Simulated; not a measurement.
A geometry relaxed with PBE0-D4/def2-TZVP, charge 0, multiplicity 1:

```xyz
6

Si     0.3150    -0.2235    -0.0283
O     -1.2922     0.0053    -0.2015
H      0.4881    -1.6295     0.3795
H     -1.6076     0.8736    -0.4570
H      1.0605     0.1097    -1.2638
Cl     1.0890     0.9868     1.4415
```

Problem. Write the SMILES of this molecule.

Solution. `O[SiH2]Cl`
